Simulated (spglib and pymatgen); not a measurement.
**NiP4H16(NO8)2: one structure**

An unreduced description of a crystal follows.

```yaml
crystal:
  lattice:
    - [9.82011, 2.82323, -1.51703]
    - [6.08820, 2.44415, -9.32329]
    - [10.08077, 7.94967, -7.31548]
  atoms:
    - { symbol: H, position: [0.22197, 0.49713, 0.86004] }
    - { symbol: H, position: [0.82117, 0.09013, 0.11164] }
    - { symbol: H, position: [0.48727, 0.57863, 0.39504] }
    - { symbol: H, position: [0.74397, 0.85933, 0.08404] }
    - { symbol: H, position: [0.49667, 0.08683, 0.89154] }
    - { symbol: H, position: [0.45927, 0.52943, 0.28874] }
    - { symbol: H, position: [0.48967, 0.21583, 0.90524] }
    - { symbol: H, position: [0.54647, 0.50043, 0.08014] }
    - { symbol: H, position: [0.30987, 0.03303, 0.63664] }
    - { symbol: H, position: [0.55707, 0.91123, 0.53434] }
    - { symbol: H, position: [0.55587, 0.00863, 0.57664] }
    - { symbol: H, position: [0.55347, 0.37143, 0.06644] }
    - { symbol: H, position: [0.29917, 0.72793, 0.88764] }
    - { symbol: H, position: [0.73327, 0.55423, 0.33504] }
    - { symbol: H, position: [0.58387, 0.05783, 0.68294] }
    - { symbol: H, position: [0.48607, 0.67603, 0.43734] }
    - { symbol: N, position: [0.42957, 0.91993, 0.65954] }
    - { symbol: N, position: [0.61357, 0.66733, 0.31214] }
    - { symbol: Ni, position: [0.02157, 0.29363, 0.48584] }
    - { symbol: O, position: [0.02557, 0.91013, 0.72844] }
    - { symbol: O, position: [0.02657, 0.21773, 0.67344] }
    - { symbol: O, position: [0.93667, 0.64173, 0.48934] }
    - { symbol: O, position: [0.27507, 0.35273, 0.00474] }
    - { symbol: O, position: [0.01657, 0.36953, 0.29824] }
    - { symbol: O, position: [0.68977, 0.56903, 0.05704] }
    - { symbol: O, position: [0.19527, 0.59053, 0.75264] }
    - { symbol: O, position: [0.01757, 0.67713, 0.24324] }
    - { symbol: O, position: [0.59247, 0.12943, 0.86364] }
    - { symbol: O, position: [0.84787, 0.99673, 0.21904] }
    - { symbol: O, position: [0.10647, 0.94553, 0.48234] }
    - { symbol: O, position: [0.76807, 0.23453, 0.96694] }
    - { symbol: O, position: [0.75597, 0.10483, 0.50264] }
    - { symbol: O, position: [0.28717, 0.48243, 0.46904] }
    - { symbol: O, position: [0.35337, 0.01823, 0.91464] }
    - { symbol: O, position: [0.45067, 0.45783, 0.10804] }
    - { symbol: P, position: [0.98777, 0.74943, 0.77504] }
    - { symbol: P, position: [0.04387, 0.20933, 0.30834] }
    - { symbol: P, position: [0.05537, 0.83783, 0.19664] }
    - { symbol: P, position: [0.99927, 0.37793, 0.66334] }
```

What is the symmetry of this crystal? Give space group, standard cell and sites.

Triclinic, point group -1, Pearson symbol aP39; the primitive cell holds 39 atoms. Sites, in one of the equivalent choices of origin:

Space group P-1 (No. 2); a = 7.0910 Å, b = 7.3198 Å, c = 7.7441 Å, α = 81.68°, β = 71.28°, γ = 88.43°

```tsv
atom	site	symmetry	x	y	z
Ni	1c	-1	0.0000	0.5000	0.0000
H	2i	1	0.2406	0.9764	0.0387
H	2i	1	0.1125	0.6903	0.6584
H	2i	1	0.3206	0.3863	0.1639
H	2i	1	0.8808	0.1740	0.1989
H	2i	1	0.3749	0.1599	0.1942
H	2i	1	0.4160	0.2984	0.3339
H	2i	1	0.5609	0.3215	0.1098
H	2i	1	0.5746	0.2781	0.5777
P	2i	1	0.1552	0.7395	0.2618
P	2i	1	0.2554	0.2112	0.7450
N	2i	1	0.4183	0.2920	0.2000
O	2i	1	0.1926	0.6167	0.1117
O	2i	1	0.0814	0.2333	0.6484
O	2i	1	0.2488	0.9376	0.1720
O	2i	1	0.9487	0.2845	0.2136
O	2i	1	0.2276	0.6685	0.4220
O	2i	1	0.2394	0.0148	0.8466
O	2i	1	0.2466	0.3631	0.8591
O	2i	1	0.4405	0.2374	0.5637
```

Structure: Materials Project mp-758839, relaxed with DFT. (spglib and pymatgen; tolerance 0.01 Å.)
